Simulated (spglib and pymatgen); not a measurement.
Sc₄Ge₆Rh₇ in Im-3m

Space group Im-3m (No. 229); a = 8.131 Å, b = 8.131 Å, c = 8.131 Å, α = 90.00°, β = 90.00°, γ = 90.00°

| atom | site | symmetry | x | y | z |
|---|---|---|---|---|---|
| Sc | 8c | .-3m | 0.2500 | 0.2500 | 0.2500 |
| Ge | 12e | 4m.m | 0.0000 | 0.0000 | 0.3151 |
| Rh | 12d | -4m.2 | 0.0000 | 0.2500 | 0.5000 |
| Rh | 2a | m-3m | 0.0000 | 0.0000 | 0.0000 |

List all atoms of the conventional cell.

34 atoms, in fractional coordinates:

```csv
atom,x,y,z
Sc,0.2500,0.2500,0.2500
Sc,0.2500,0.2500,0.7500
Sc,0.2500,0.7500,0.2500
Sc,0.2500,0.7500,0.7500
Sc,0.7500,0.2500,0.2500
Sc,0.7500,0.2500,0.7500
Sc,0.7500,0.7500,0.2500
Sc,0.7500,0.7500,0.7500
Ge,0.0000,0.0000,0.3151
Ge,0.0000,0.0000,0.6849
Ge,0.0000,0.3151,0.0000
Ge,0.0000,0.6849,0.0000
Ge,0.1849,0.5000,0.5000
Ge,0.3151,0.0000,0.0000
Ge,0.5000,0.1849,0.5000
Ge,0.5000,0.5000,0.1849
Ge,0.5000,0.5000,0.8151
Ge,0.5000,0.8151,0.5000
Ge,0.6849,0.0000,0.0000
Ge,0.8151,0.5000,0.5000
Rh,0.0000,0.2500,0.5000
Rh,0.0000,0.5000,0.2500
Rh,0.0000,0.5000,0.7500
Rh,0.0000,0.7500,0.5000
Rh,0.2500,0.0000,0.5000
Rh,0.2500,0.5000,0.0000
Rh,0.5000,0.0000,0.2500
Rh,0.5000,0.0000,0.7500
Rh,0.5000,0.2500,0.0000
Rh,0.5000,0.7500,0.0000
Rh,0.7500,0.0000,0.5000
Rh,0.7500,0.5000,0.0000
Rh,0.0000,0.0000,0.0000
Rh,0.5000,0.5000,0.5000
```

Coordinates from mp-541558 of the Materials Project (computed, not measured). By spglib and pymatgen, symprec 0.01 Å.
